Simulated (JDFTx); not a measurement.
TiRh3(100) slab cut from bulk TiRh3 (space group Pm-3m, indices of the conventional cell, lattice of the Materials Project entry mp-1152, not re-optimised): 6 atoms in 3 planes, a 1x1 cell of 14.64 Å² (|a| = 3.826, |b| = 3.826 Å), 3.9 Å between the outermost planes, Rh/Ti outermost, slab composition Ti2Rh4, cell height 19.8 Å, 6×6×1 k mesh, Fermi smearing 0.01 Ha, no spin polarisation. Whether this polymorph is the ambient one wasn't checked. Neither spin polarisation nor a larger cell was tried.

Profiles through the double layer of this slab, charged, in CANDLE, acetonitrile, 1 M NaCl; PBE, GBRV ultrasoft potentials, plane waves to 20/100 Ha, a modified build of JDFTx. z is the height above the outermost atoms, φ the plane-averaged electrostatic potential energy of an electron (zero in the bulk liquid), ρ_b the bound charge of solvent and ions, s the cavity shape function (0 in the solid, 1 in the liquid).

| z (Å) | n (e/Å³) | s | φ (eV) | ρ_b (10⁻³ e/Å³) |
|---|---|---|---|---|
| 0.89 | 0.1672 | 0.00 | -4.231 | -0.01 |
| 1.33 | 0.0509 | 0.00 | -1.793 | -0.36 |
| 1.77 | 0.0178 | 0.00 | -0.593 | -2.92 |
| 2.21 | 0.0062 | 0.03 | -0.164 | -2.66 |
| 2.65 | 0.0021 | 0.12 | -0.069 | 0.23 |
| 3.09 | 0.0007 | 0.25 | -0.042 | 0.34 |
| 3.53 | 0.0002 | 0.38 | -0.029 | 0.10 |
| 3.97 | 0.0001 | 0.51 | -0.021 | 0.00 |
| 4.41 | 0.0000 | 0.64 | -0.016 | -0.02 |
| 4.85 | 0.0000 | 0.77 | -0.012 | -0.02 |
| 5.29 | 0.0000 | 0.90 | -0.010 | -0.02 |
| 5.73 | 0.0000 | 0.98 | -0.008 | -0.01 |
| 6.17 | 0.0000 | 1.00 | -0.006 | -0.01 |
| 6.61 | 0.0000 | 1.00 | -0.005 | -0.01 |
| 7.05 | 0.0000 | 1.00 | -0.004 | 0.00 |
| 7.49 | 0.0000 | 1.00 | -0.003 | 0.00 |

Task: Is the electrode positively or negatively charged, and roughly by how much?

Result: Positively: σ = 3.8 μC/cm² per face. The liquid's bound charge is of the opposite sign overall, and far from the surface φ decays with the screening length (2.1 Å).
